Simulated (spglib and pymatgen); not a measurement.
Simulated powder pattern, Cu Kα1, λ = 1.54056 Å (kinematic, ideal powder, no thermal factors, no anomalous dispersion; the 14 strongest lines at most, above 1 %, up to 2θ = 90°):

```json
[
 {"2θ (°)": "26.34", "I/Imax (%)": "100"},
 {"2θ (°)": "27.69", "I/Imax (%)": "77"},
 {"2θ (°)": "27.76", "I/Imax (%)": "63"},
 {"2θ (°)": "28.20", "I/Imax (%)": "77"},
 {"2θ (°)": "32.27", "I/Imax (%)": "36"},
 {"2θ (°)": "33.28", "I/Imax (%)": "23"},
 {"2θ (°)": "35.46", "I/Imax (%)": "61"},
 {"2θ (°)": "39.61", "I/Imax (%)": "66"},
 {"2θ (°)": "47.69", "I/Imax (%)": "32"},
 {"2θ (°)": "48.15", "I/Imax (%)": "24"},
 {"2θ (°)": "51.86", "I/Imax (%)": "26"},
 {"2θ (°)": "55.29", "I/Imax (%)": "28"},
 {"2θ (°)": "56.03", "I/Imax (%)": "22"},
 {"2θ (°)": "59.79", "I/Imax (%)": "24"}
]
```

**Question.** Which structure gives this pattern?
A) Ba(DyS2)2, Pnma (No. 62), a = 12.2991 Å, b = 4.0423 Å, c = 14.5344 Å, α = β = γ = 90.00°
B) Ce3S3N, Pnma (No. 62), a = 12.1029 Å, b = 4.0842 Å, c = 13.0352 Å, α = β = γ = 90.00°
C) Dy2ZnS4, Pnma (No. 62), a = 13.4845 Å, b = 7.8721 Å, c = 6.2995 Å, α = β = γ = 90.00°
D) Dy3S3N, Pnma (No. 62), a = 11.9201 Å, b = 3.8111 Å, c = 12.8777 Å, α = β = γ = 90.00°

**Answer.** D, Dy3S3N, Pnma (No. 62), a = 11.9201 Å, b = 3.8111 Å, c = 12.8777 Å, α = β = γ = 90.00°

Other candidates: Dy2ZnS4, DFT-relaxed, Materials Project mp-1193407; Ce3S3N, DFT-relaxed, Materials Project mp-543033; Ba(DyS2)2, DFT-relaxed, Materials Project mp-1193410.

Coordinates from mp-556247 of the Materials Project (computed, not measured). (spglib and pymatgen; tolerance 0.01 Å.)
